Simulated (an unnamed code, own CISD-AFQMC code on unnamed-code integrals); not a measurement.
C3H2, SMILES `[CH]C#C` (lower triplet) (charge 0, multiplicity 3). This triplet lies 0.57 eV below the relaxed singlet at the level B3LYP/cc-pVTZ // PBE0-D3(BJ)/def2-TZVP (unnamed code).

Cartesian coordinates (Å):
SMILES: [CH]C#C
```xyz
5

C     -1.2565     0.0462     0.6248
C     -0.0012    -0.0105     0.4645
C      1.2501    -0.1033     0.2888
H     -2.3004     0.1672     0.7905
H      2.3080    -0.0996     0.1761
```
Charge 0, spin multiplicity 3.

Frozen-core correlation energies in cc-pVDZ at a geometry from PBE0-D3(BJ)/def2-TZVP, on an HF energy of -114.63955 Ha (<S^2> = 2.35). Wave-function levels are from the unnamed code, the walk from an own CISD-AFQMC code on the unnamed code integrals (time step 0.005/Ha, trial state from CCSD amplitudes, largest double 0.09).

```
level     correlation energy (mHa)
--------  ------------------------
MP2                         -301.6
CCSD                        -348.7
CCSD(T)                     -362.6
CCSDT(Q)                    -365.7
```

Task: What correlation energy does phaseless AFQMC give, and where does it lie among these levels?

Result: -365.7 ± 0.4 mHa (one standard error). AFQMC minus each level: MP2 -64.0 mHa, CCSD -16.9 mHa, CCSD(T) -3.0 mHa, CCSDT(Q) +0.0 mHa. The trial state is poor here (a large double or spin contamination), so the constraint can bias the walk beyond its error bar.
